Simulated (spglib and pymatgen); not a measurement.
VAg(PS$_{3}$)$_{2}$: one structure

```cif
data_Ag2P4S12V2
_chemical_formula_sum 'V2 Ag2 P4 S12'
_space_group_name_H-M_alt 'P2/c'
_space_group_IT_number 13
_space_group_name_Hall '-P 2yc'
_cell_length_a 7.48364
_cell_length_b 10.82042
_cell_length_c 5.89306
_cell_angle_alpha 90.000
_cell_angle_beta 104.626
_cell_angle_gamma 90.000
loop_
_space_group_symop_operation_xyz
  'x, y, z'
  '-x, -y, -z'
  '-x, y, -z+1/2'
  'x, -y, z+1/2'
loop_
_atom_site_label
_atom_site_type_symbol
_atom_site_symmetry_multiplicity
_atom_site_Wyckoff_symbol
_atom_site_fract_x
_atom_site_fract_y
_atom_site_fract_z
_atom_site_occupancy
V1 V 2 e 0.00000 0.06825 0.75000 1
Ag1 Ag 2 e 0.00000 0.56348 0.25000 1
P1 P 4 g 0.15377 0.24797 0.29112 1
S1 S 4 g 0.20876 0.08001 0.48633 1
S2 S 4 g 0.25860 0.39554 0.47400 1
S3 S 4 g 0.21304 0.22770 0.97567 1
```

List the strongest reflections for Mo Kα radiation (λ = 0.71073 Å).

Simulated powder pattern, Mo Kα, λ = 0.71073 Å (kinematic, ideal powder, no thermal factors, no anomalous dispersion; the 30 strongest lines at most, above 1 %, up to 2θ = 45°):

```json
[
 {"2θ (°)": "3.76", "d (Å)": "10.820", "I/Imax (%)": "5.5", "hkl": "(010)"},
 {"2θ (°)": "5.63", "d (Å)": "7.241", "I/Imax (%)": "100", "hkl": "(100)"},
 {"2θ (°)": "9.41", "d (Å)": "4.334", "I/Imax (%)": "5.3", "hkl": "(120)"},
 {"2θ (°)": "12.32", "d (Å)": "3.313", "I/Imax (%)": "4.8", "hkl": "(-2 1 1)"},
 {"2θ (°)": "13.39", "d (Å)": "3.048", "I/Imax (%)": "17", "hkl": "(031)"},
 {"2θ (°)": "13.57", "d (Å)": "3.009", "I/Imax (%)": "9.7", "hkl": "(220)"},
 {"2θ (°)": "14.00", "d (Å)": "2.916", "I/Imax (%)": "13", "hkl": "(-1 0 2)"},
 {"2θ (°)": "15.22", "d (Å)": "2.683", "I/Imax (%)": "44", "hkl": "(131)"},
 {"2θ (°)": "15.84", "d (Å)": "2.579", "I/Imax (%)": "20", "hkl": "(-2 0 2)"},
 {"2θ (°)": "16.32", "d (Å)": "2.504", "I/Imax (%)": "4.0", "hkl": "(-2 3 1)"},
 {"2θ (°)": "17.06", "d (Å)": "2.396", "I/Imax (%)": "7.8", "hkl": "(-3 1 1)+(-1 4 1)"},
 {"2θ (°)": "17.35", "d (Å)": "2.356", "I/Imax (%)": "3.1", "hkl": "(310)"},
 {"2θ (°)": "18.32", "d (Å)": "2.232", "I/Imax (%)": "3.0", "hkl": "(122)"},
 {"2θ (°)": "18.55", "d (Å)": "2.204", "I/Imax (%)": "7.2", "hkl": "(320)"},
 {"2θ (°)": "18.67", "d (Å)": "2.191", "I/Imax (%)": "7.4", "hkl": "(231)"},
 {"2θ (°)": "20.16", "d (Å)": "2.030", "I/Imax (%)": "10", "hkl": "(-3 3 1)"},
 {"2θ (°)": "20.40", "d (Å)": "2.007", "I/Imax (%)": "5.8", "hkl": "(202)"},
 {"2θ (°)": "20.69", "d (Å)": "1.979", "I/Imax (%)": "3.1", "hkl": "(-3 2 2)"},
 {"2θ (°)": "21.77", "d (Å)": "1.882", "I/Imax (%)": "3.1", "hkl": "(222)"},
 {"2θ (°)": "22.64", "d (Å)": "1.810", "I/Imax (%)": "3.6", "hkl": "(400)"},
 {"2θ (°)": "22.73", "d (Å)": "1.803", "I/Imax (%)": "6.3", "hkl": "(060)"},
 {"2θ (°)": "23.43", "d (Å)": "1.750", "I/Imax (%)": "3.4", "hkl": "(160)"},
 {"2θ (°)": "23.78", "d (Å)": "1.725", "I/Imax (%)": "14", "hkl": "(-1 3 3)"},
 {"2θ (°)": "24.10", "d (Å)": "1.702", "I/Imax (%)": "3.1", "hkl": "(251)+(-1 6 1)"},
 {"2θ (°)": "24.40", "d (Å)": "1.682", "I/Imax (%)": "6.3", "hkl": "(033)"},
 {"2θ (°)": "24.78", "d (Å)": "1.656", "I/Imax (%)": "2.9", "hkl": "(-4 2 2)"},
 {"2θ (°)": "27.66", "d (Å)": "1.486", "I/Imax (%)": "3.0", "hkl": "(351)"},
 {"2θ (°)": "27.83", "d (Å)": "1.478", "I/Imax (%)": "4.5", "hkl": "(-2 6 2)"},
 {"2θ (°)": "28.87", "d (Å)": "1.426", "I/Imax (%)": "3.4", "hkl": "(004)"},
 {"2θ (°)": "37.06", "d (Å)": "1.118", "I/Imax (%)": "3.5", "hkl": "(064)+(-2 3 5)"}
]
```

Structure: Materials Project mp-6462, relaxed with DFT. (spglib and pymatgen; tolerance 0.01 Å.)
